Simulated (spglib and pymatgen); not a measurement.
Input:

```xyz
10
Lattice="0.0000 4.1235 4.1235 4.1235 0.0000 4.1235 4.1235 4.1235 0.0000" Properties=species:S:1:pos:R:3 pbc="T T T"
Sr     2.0617     2.0617     2.0617
Sr     6.1852     6.1852     6.1852
Hf     0.0000     0.0000     0.0000
Sn     4.1235     4.1235     4.1235
O      2.0614     4.1235     4.1235
O      6.1856     4.1235     4.1235
O      4.1235     2.0614     4.1235
O      4.1235     6.1856     4.1235
O      4.1235     4.1235     2.0614
O      4.1235     4.1235     6.1856
```

**Question.** Reduce this cell to its standard setting and name the space group.

**Answer.** Cubic, point group m-3m, Pearson symbol cF40; the primitive cell holds 10 atoms. Sites, in one of the equivalent choices of origin:

Space group Fm-3m (No. 225); a = b = c = 8.2470 Å, α = β = γ = 90.00°

```
atom  site  symmetry       x       y       z
----  ----  --------  ------  ------  ------
Sr      8c      -43m  0.2500  0.2500  0.2500
Hf      4a      m-3m  0.0000  0.0000  0.0000
Sn      4b      m-3m  0.5000  0.5000  0.5000
O      24e      4m.m  0.0000  0.0000  0.2500
```

Coordinates from mp-1520511 of the Materials Project (computed, not measured). Worked out with spglib and pymatgen to 0.01 Å.
